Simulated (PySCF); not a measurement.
Ge2H5, SMILES [GeH2][GeH3] (connectivity only; charge and spin as stated), charge +1, multiplicity 1.

Geometry optimised at ωB97X-D3(BJ)/def2-TZVP. The multiplicity is an assumed one; other spin states were not compared. The isomer is the one that the SMILES or the coordinates give; other isomers of the formula were not compared.

The numbers are results of TDDFT-M06-2X/def2-SVPD run with PySCF, not measurements.

Vertical excitations. The molecule is in vacuum. State labels are in the subgroup Cs.

```tsv
state	symmetry	energy (eV)	λ (nm)	f	main pairs
S1	A'	3.55	349	0.003	HOMO→LUMO 99 %
S2	A"	4.82	257	0.001	HOMO−1→LUMO 59 %, HOMO−3→LUMO 41 %
S3	A"	5.64	220	0.002	HOMO−3→LUMO 59 %, HOMO−1→LUMO 41 %
S4	A'	5.64	220	0.036	HOMO−2→LUMO 97 %
S5	A'	8.04	154	0.621	HOMO→LUMO+1 86 %
S6	A"	8.20	151	0.053	HOMO→LUMO+2 72 %, HOMO−1→LUMO+1 18 %
S7	A"	8.41	148	0.003	HOMO−1→LUMO+1 74 %, HOMO→LUMO+2 19 %
S8	A'	8.48	146	0.038	HOMO−2→LUMO+1 92 %
S9	A'	8.81	141	0.023	HOMO→LUMO+3 88 %
S10	A'	9.06	137	0.018	HOMO→LUMO+4 72 %, HOMO−1→LUMO+2 14 %
T1	A'	2.83	437	0	HOMO→LUMO 98 %
T2	A"	4.33	286	0	HOMO−3→LUMO 60 %, HOMO−1→LUMO 39 %
T3	A'	5.14	241	0	HOMO−2→LUMO 98 %
T4	A"	5.42	229	0	HOMO−1→LUMO 60 %, HOMO−3→LUMO 39 %
```
Triplets are in the Tamm–Dancoff approximation, which puts them higher than full response would, so one can lie above its singlet here.
